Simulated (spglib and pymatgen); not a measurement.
**SrBiO₃: a form to analyse**

An unreduced description of a crystal follows.

```cif
data_Bi4O12Sr4
_chemical_formula_sum 'Bi4 O12 Sr4'
_space_group_name_H-M_alt 'P 1'
_space_group_IT_number 1
_cell_length_a 10.49248
_cell_length_b 5.95496
_cell_length_c 8.55639
_cell_angle_alpha 134.104
_cell_angle_beta 65.113
_cell_angle_gamma 90.028
loop_
_space_group_symop_operation_xyz
  'x, y, z'
loop_
_atom_site_label
_atom_site_type_symbol
_atom_site_fract_x
_atom_site_fract_y
_atom_site_fract_z
_atom_site_occupancy
Bi1 Bi 0.73157 0.50637 0.04129 1
Bi2 Bi 0.23157 0.00637 0.04129 1
Bi3 Bi 0.73157 0.50637 0.54129 1
Bi4 Bi 0.23157 0.00637 0.54129 1
O1 O 0.79046 0.35105 0.69680 1
O2 O 0.47021 0.62043 0.76037 1
O3 O 0.28417 0.04793 0.79466 1
O4 O 0.67268 0.66169 0.38578 1
O5 O 0.17897 0.96481 0.28792 1
O6 O 0.29046 0.42225 0.26800 1
O7 O 0.78417 0.93599 0.18272 1
O8 O 0.67897 0.07675 0.89986 1
O9 O 0.17268 0.59049 0.81458 1
O10 O 0.49293 0.80775 0.23765 1
O11 O 0.97021 0.20499 0.84493 1
O12 O 0.99293 0.39231 0.32221 1
Sr1 Sr 0.98233 0.71885 0.23938 1
Sr2 Sr 0.98081 0.69159 0.74090 1
Sr3 Sr 0.48081 0.29389 0.84320 1
Sr4 Sr 0.48233 0.32115 0.34168 1
```

Problem. Find the space group, the conventional cell and the occupied Wyckoff positions.

Solution. Monoclinic, point group 2/m, Pearson symbol mP20; the primitive cell holds 20 atoms. Sites, in one of the equivalent choices of origin:

Space group P2₁/c (No. 14); a = 5.9550 Å, b = 6.1441 Å, c = 10.3799 Å, α = 90.00°, β = 124.97°, γ = 90.00°

```csv
atom,site,symmetry,x,y,z
Sr,4e,1,0.7364,0.0511,0.2508
Bi,2a,-1,0.0000,0.0000,0.0000
Bi,2d,-1,0.5000,0.0000,0.5000
O,4e,1,0.3697,0.7856,0.0589
O,4e,1,0.2644,0.3060,0.0526
O,4e,1,0.1563,0.9577,0.2614
```

Structure: Materials Project mp-29164, relaxed with DFT. (spglib and pymatgen; tolerance 0.01 Å.)
